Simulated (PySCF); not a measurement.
CH6Si2, SMILES [SiH3][Si]C (connectivity only; charge and spin as stated), neutral, multiplicity 1. Heavy atoms are numbered as in [Si:1]([CH3:2])[SiH3:6]. Hydrogens are named by the atom that carries them.

Coordinates come from a ωB97X-D3(BJ)/def2-SVP optimisation.

All values below come from HF/pcSseg-1 (PySCF).

GIAO shieldings, no solvent; atoms alike by connectivity are averaged. δ = σ(ref) − σ: ²⁹Si against TMS (σ = 393.8 ppm); ¹³C against TMS (σ = 192.6 ppm); ¹H against TMS (σ = 31.99 ppm), references at their B3LYP-D3(BJ)/def2-TZVP geometries, non-relativistic.

Computed chemical shifts:
| nucleus | atoms | count | δ (ppm) |
|---|---|---|---|
| ²⁹Si | Si1 | 1 | 1112.2 |
| ²⁹Si | Si6 (SiH3) | 1 | -85.4 |
| ¹³C | C2 (CH3) | 1 | 45.4 |
| ¹H | H on Si6 | 3 | 3.86 |
| ¹H | H on C2 | 3 | 3.54 |
